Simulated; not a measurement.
## Worked example: self-consistent single point of ZrO₂ (P-3m1, 3 atoms in the cell) in the unnamed code

Level of theory: PBE (plane waves, PAW; the unnamed code).

This input was run:

Input for the unnamed code:
```yaml
# ZrO2
crystal:
  lattice:
    - [2.998365, 0.000000, 0.000000]
    - [-1.499182, 2.596660, 0.000000]
    - [0.000000, 0.000000, 4.836985]
  atoms:
    - { symbol: Zr, position_ang: [0.000000, 0.000000, 0.000000] }
    - { symbol: O, position_ang: [-0.000001, 1.731108, 1.218920] }
    - { symbol: O, position_ang: [1.499184, 0.865552, 3.618065] }
kpoints:
  mp_grid:
    grid: [7, 7, 4]
hamiltonian:
  xc: pbe
  pseudopotentials:
    kind: paw
scf:
  occupations:
    method: gaussian
    width: 0.02 Ry
output:
  forces: true
  eigenvalues: true
  stress: true
```

Output, abridged:

```
WARN the atoms were moved onto the symmetric positions of the space group found under crystal.symmetry.tolerance 1.0e-5 (fractional …
WARN basis.ecutwfc = 420 eV, the default
WARN dft: RAYON_NUM_THREADS=1 ignored (pool sized by the plan → 1); use --threads N
Pseudopotentials: kind: paw
Pseudopotential: Zr, paw, valence charge 12
Pseudopotential: O, paw, valence charge 6
Crystal: 3 atoms, lattice volume = 37.659 Å³
Basis set: ecut = 420 eV, 713 PW (Γ), exchange–correlation on 48×48×72 points (8 copies of the dense FFT grid, shifted against one another)
Bands: 16, of which v1, the nominal top of the filled ones, is band 12 counted from 1 (11 counted from 0)
Symmetry: 12 space group operations
Space group: P-3m1 (ITA 164), of the structure as read, at distance tolerance 3.4e-5 Å
k-points: 28 of 196
Initial density: superposition of atomic densities (neutral atoms: chi_scale 0, normalization atom), corrected by the library's trained network
Initial wavefunctions: pseudopotential atomic-orbital guess
Eigensolver: davidson
Functional: x = pbe(κ = 0.804, μ = 0.2195149727645171), c = pbe(β = 0.06672455060314922)
SCF iter   1: F=—  HF=-5322.060047 eV  |F-HF|=—  |Δ(HF+E_count)|=         —  Δρ=7.62e-3  dr2=2.87e-2  ethr=1.77e-3  ⟨swp⟩=5.1  Hψ=2244  notcnv=0
all-band conjugate gradients solve this SCF's bands
preconditioner: auto → none
SCF iter   2: F=—  HF=-5322.063668 eV  |F-HF|=—  |Δ(HF+E_count)|=   3.62e-3  Δρ=9.71e-3  dr2=4.28e-2  ethr=1.19e-4  ⟨swp⟩=2.3  Hψ=860  notcnv=0
SCF iter   3: F=—  HF=-5322.055021 eV  |F-HF|=—  |Δ(HF+E_count)|=   8.65e-3  Δρ=1.04e-3  dr2=1.81e-4  ethr=1.19e-4  ⟨swp⟩=2.0  Hψ=611  notcnv=0
SCF iter   4: F=—  HF=-5322.055169 eV  |F-HF|=—  |Δ(HF+E_count)|=   1.48e-4  Δρ=1.80e-4  dr2=8.57e-6  ethr=7.54e-7  ⟨swp⟩=2.6  Hψ=798  notcnv=0
SCF iter   5: F=—  HF=-5322.055158 eV  |F-HF|=—  |Δ(HF+E_count)|=   1.04e-5  Δρ=4.21e-5  dr2=2.07e-7  ethr=3.57e-8  ⟨swp⟩=2.1  Hψ=673  notcnv=0
SCF iter   6: F=-5322.055158 eV  HF=-5322.055158 eV  |F-HF|=4.41e-9  |Δ(HF+E_count)|=   2.58e-7  Δρ=6.14e-6  dr2=6.85e-9  ethr=4.17e-10  ⟨swp⟩=7.0  Hψ=2207  notcnv=0
SCF 1 converged in 6 iterations: F = -5322.055158 eV  dr2 = 6.85e-9
SCF converged after 6 iterations
Free energy (F): -5322.055158 eV
Harris-Foulkes:  -5322.055158 eV  (|F-HF|=4.41e-9)
Internal energy: -5322.055158 eV  (E = F + TS)
E sigma→0 (E₀):  -5322.055158 eV
Fermi energy:    9.941820 eV
--- Per-component energies (eV) ---
  E_band       = -127.143723
  E_kinetic    = 689.881725
  E_local      = -1510.751981  (includes V_loc(G=0)·N_el)
  E_nonlocal   = 171.940097
  E_hartree    = 527.381738
  E_xc         = -312.324702
  E_vxc        = -383.229099  (∫ρ·V_xc dr)
  E_paw        = -3268.631528  (= ΣΔE_a)
  E_vpaw       = -149.753314  (= ΣTr[D̂ρ^β])
  E_aug_tail   = 0.004897  (compensation charges beyond the density's cutoff)
  E_ewald      = -1619.555403
  E_smearing   = -0.000000  (= −TS)
  E_closure    = 0.000000  (closes the sum)
  Σ components = -5322.055158   (vs F -5322.055158, Δ=0.00e0)
--- Forces (eV/Å), atoms counted from 1 ---
  atom   1  Zr    -0.00000000     0.00000000     0.00000000
  atom   2  O     -0.00000000    -0.00000000    -2.46928352
  atom   3  O      0.00000000     0.00000000     2.46928352
  max |Σ_I F_I| component: 1.85e-17 eV/Å
--- Stress (GPa, compression-positive) ---
       33.910605       0.000000      -0.000000
        0.000000      33.910605       0.000000
       -0.000000       0.000000     -20.169454
  P = ⅓ Tr σ = 15.8839 GPa (158.839 kbar)
  The stress holds the Pulay correction. Without it, at fixed plane waves, as pw.x and ABINIT print it: P = 15.2480 GPa
--- Band table (eV; the first three rows and the last of 28) ---
  k-point 0: bands = ["-38.6433", "-17.0425", "-16.0652", "-16.0652", "-8.2477", "-6.4278", "4.3142", "5.7856", "5.7856", "8.3792", "8.3792", "8.4225", "12.9807", "12.9807", "13.3877", "15.9224"]
  k-point 1: bands = ["-38.6432", "-17.0509", "-16.0651", "-16.0651", "-8.1234", "-6.5696", "4.7015", "5.8125", "5.8125", "7.6963", "8.3222", "8.3222", "12.9607", "12.9607", "13.6361", "16.4901"]
  k-point 2: bands = ["-38.6431", "-17.0593", "-16.0650", "-16.0650", "-7.9727", "-6.7373", "5.3337", "5.8409", "5.8409", "6.7865", "8.2650", "8.2650", "12.9410", "12.9411", "13.7888", "17.3250"]
  k-point 27: bands = ["-38.3811", "-17.5361", "-17.0559", "-16.3972", "-7.3815", "-6.8917", "5.4368", "5.6555", "6.6348", "6.6864", "7.2905", "7.6989", "13.1535", "13.4930", "15.1852", "18.2378"]
```

The run converged in 6 iterations.

The starting cell was generated: these elements placed on a structure prototype, without a prior relaxation; it need not be a known phase or ordering of this composition. With a pressure of about 16 GPa the cell is away from its equilibrium volume at this level. Forces in this geometry exceed 1 eV/Å. The unnamed code's pressure includes its estimate of the finite-basis (Pulay) stress. Without the estimate this run gives 15.25 GPa.
